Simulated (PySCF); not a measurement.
Gas-phase reaction: 2 GeCl4 + 3 GeF3 + GeH3Cl = 3 GeHF3 + 3 GeCl3

Computed with PySCF and rigid-rotor harmonic-oscillator thermochemistry at 1 bar. † marks an energy on the PBE0/def2-TZVP geometry and frequencies; other levels use their own. MP2 and CCSD(T) freeze the core. 6-31G* has spherical d functions here. Open shells (unrestricted): GeF3 (multiplicity 2), GeCl3 (multiplicity 2); the rest are closed-shell singlets. Ge: all electrons, no relativistic terms. GeF3, GeHF3, GeCl3: computed as isolated molecules; such fragments, hydroxides, amides, oligomers or adducts are transient or little studied in the gas. MP2 isn't extrapolated to the basis-set limit; its ΔH°(298 K) is -85.3 kJ in def2-SVP and -85.6 kJ in def2-TZVPP. CCSD(T) isn't extrapolated to the basis-set limit. The harmonic model lacks anharmonicity and excited electronic states, which grow with temperature; levels with a mode under 35 cm⁻¹ are left out.

ΔH° and ΔS° at 298 K: BLYP/def2-TZVP† -123 kJ, 31 J/K; CCSD(T)/def2-SVP† -100 kJ, 31 J/K; HF/6-31G* -113 kJ, 31 J/K; MP2/def2-SVP† -85 kJ, 31 J/K; PBE/def2-SVP -112 kJ, 32 J/K; PBE0/def2-QZVP† -108 kJ, 31 J/K.

### Question
With the heat capacities included, give log10 K (1 bar) at 500, 1000, 1200, 1600, 1800 K from BLYP/def2-TZVP†, CCSD(T)/def2-SVP†, HF/6-31G*, MP2/def2-SVP†, PBE/def2-SVP, PBE0/def2-QZVP†.

### Answer
| T (K) | BLYP/def2-TZVP† | CCSD(T)/def2-SVP† | HF/6-31G* | MP2/def2-SVP† | PBE/def2-SVP | PBE0/def2-QZVP† |
|---|---|---|---|---|---|---|
| 500 | 14.4 | 12.0 | 13.4 | 10.5 | 13.3 | 12.9 |
| 1000 | 8.0 | 6.8 | 7.4 | 6.0 | 7.4 | 7.2 |
| 1200 | 6.9 | 5.9 | 6.4 | 5.3 | 6.4 | 6.2 |
| 1600 | 5.5 | 4.8 | 5.2 | 4.3 | 5.2 | 5.1 |
| 1800 | 5.1 | 4.4 | 4.8 | 4.0 | 4.8 | 4.7 |
